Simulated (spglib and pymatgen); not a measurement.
# Dy$_{4}$InRh structure problem

The cell below is in an arbitrary setting: basis, origin, orientation and order of atoms are not standard.

```
CELL_PARAMETERS angstrom
      8.71950     3.74805     1.51821
      0.99247     7.74480     5.60496
     -2.33004    -8.47709     3.88489
ATOMIC_POSITIONS crystal
  Dy 0.19303 0.44378 0.93908
  Dy 0.81461 0.44378 0.56066
  Dy 0.35313 0.98230 0.40056
  Dy 0.94238 0.19443 0.81131
  Dy 0.81461 0.82220 0.56066
  Dy 0.81461 0.82220 0.93908
  Dy 0.19303 0.44378 0.56066
  Dy 0.35313 0.98230 0.79780
  Dy 0.56526 0.19443 0.81131
  Dy 0.95589 0.98230 0.40056
  Dy 0.56526 0.57155 0.18843
  Dy 0.94238 0.19443 0.18843
  Dy 0.94238 0.57155 0.18843
  Dy 0.56526 0.57155 0.81131
  Dy 0.35313 0.58506 0.40056
  Dy 0.19303 0.82220 0.93908
  In 0.58671 0.88432 0.16698
  In 0.58671 0.21588 0.49854
  In 0.25515 0.21588 0.16698
  In 0.58671 0.21588 0.16698
  Rh 0.14599 0.77516 0.60770
  Rh 0.14599 0.77516 0.17638
  Rh 0.57731 0.77516 0.60770
  Rh 0.14599 0.20648 0.60770
```

Determine the space group and list the independent atoms.

Cubic, point group -43m, Pearson symbol cF96; the primitive cell holds 24 atoms. Sites, in one of the equivalent choices of origin:

Space group F-43m (No. 216); a = b = c = 13.5928 Å, α = β = γ = 90.00°

```csv
atom,site,symmetry,x,y,z
Dy,24g,2.mm,0.0608,0.2500,0.2500
Dy,24f,2.mm,0.0000,0.0000,0.3114
Dy,16e,.3m,0.9007,0.9007,0.9007
In,16e,.3m,0.6671,0.6671,0.6671
Rh,16e,.3m,0.1078,0.1078,0.1078
```

Coordinates from mp-571230 of the Materials Project (computed, not measured). Worked out with spglib and pymatgen to 0.01 Å.
